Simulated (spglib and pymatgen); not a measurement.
```
Yb3Ga8Rh3
1.0
   -2.12725     4.88293     6.29888
    2.12725    -4.88293     6.29888
    2.12725     4.88293    -6.29888
Yb Ga Rh
3 8 3
Cartesian
  0.00000   0.00000   6.29888
  0.00000   0.00000   2.19478
  0.00000   0.00000  10.40298
  2.12725   2.04975  -1.52471
  0.00000   2.83317   7.82359
  0.00000   2.83317   4.77417
  2.12725   2.04975   1.52471
  0.00000   6.21967   2.10383
  2.12725  -1.33675   4.19505
  0.00000   3.54618   2.10383
  2.12725   1.33675   4.19505
  2.12725   0.00000   0.00000
  0.00000   7.63533   0.00000
  0.00000   2.13052   0.00000
```

Question: Compute the reciprocal basis b1, b2, b3 (a_i·b_j = 2π δ_ij).

Answer: rows in 1/Å:
```
0.0000  0.6434  0.4988
1.4768  0.0000  0.4988
1.4768  0.6434  0.0000
```

Zone volume 0.9478 Å⁻³.

Question: Reduce the Γ-centred 9×9×9 Monkhorst–Pack mesh by symmetry and time reversal: how many points are left?

Answer: 125 of 729.

Question: Give a standard band path and its points in this reciprocal basis.

Answer: Several could match; the one computed here: the path of Hinuma et al. (seekpath, lattice type oI1): Γ–X, X–F_2, Σ_0–Γ, Γ–Y_0, U_0–X, Γ–R, R–W, W–S, S–Γ, Γ–T, T–W.

```json
[
 {"point": "Γ", "k1": "0.0000", "k2": "0.0000", "k3": "0.0000"},
 {"point": "X", "k1": "0.5000", "k2": "0.5000", "k3": "-0.5000"},
 {"point": "F_2", "k1": "0.2785", "k2": "0.7215", "k3": "-0.2785"},
 {"point": "Σ_0", "k1": "-0.2785", "k2": "0.2785", "k3": "0.2785"},
 {"point": "Y_0", "k1": "0.4002", "k2": "-0.4002", "k3": "0.4002"},
 {"point": "U_0", "k1": "0.5998", "k2": "0.4002", "k3": "-0.4002"},
 {"point": "R", "k1": "0.0000", "k2": "0.5000", "k3": "0.0000"},
 {"point": "W", "k1": "0.2500", "k2": "0.2500", "k3": "0.2500"},
 {"point": "S", "k1": "0.5000", "k2": "0.0000", "k3": "0.0000"},
 {"point": "T", "k1": "0.0000", "k2": "0.0000", "k3": "0.5000"}
]
```

The structure is the DFT-relaxed one (GGA, GGA+U or r2SCAN) of Materials Project entry mp-1104245. By spglib and pymatgen, symprec 0.01 Å.
